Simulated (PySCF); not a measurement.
Gas-phase reaction: SnO + SO₃ ⇌ SnO₂ + SO₂

Computed with PySCF and rigid-rotor harmonic-oscillator thermochemistry at 1 bar. † marks an energy on the PBE0/def2-TZVP geometry and frequencies; other levels use their own. CCSD(T) freezes the core. All species are closed-shell singlets. Sn: scalar-relativistic def2 core potential, no spin-orbit coupling. SnO₂: computed as isolated molecules; such fragments, hydroxides, amides, oligomers or adducts are transient or little studied in the gas. CCSD(T) isn't extrapolated to the basis-set limit. Warning, large T1 diagnostic: SO₂, SnO, SnO₂ (CCSD(T)/def2-TZVPP†).

| level | ΔH°(298 K), kJ |
|---|---|
| BLYP/def2-TZVP† | 86 |
| CCSD(T)/def2-TZVPP† | ___ |
| HF/def2-TZVP† | ___ |
| PBE/def2-SVP | 83 |
| PBE0/def2-QZVP† | 122 |
| ωB97X-V/def2-TZVP† | ___ |

Some entries are withheld; supply them.


- CCSD(T)/def2-TZVPP†, ΔH°(298 K), kJ: 104
- HF/def2-TZVP†, ΔH°(298 K), kJ: 164
- ωB97X-V/def2-TZVP†, ΔH°(298 K), kJ: 121
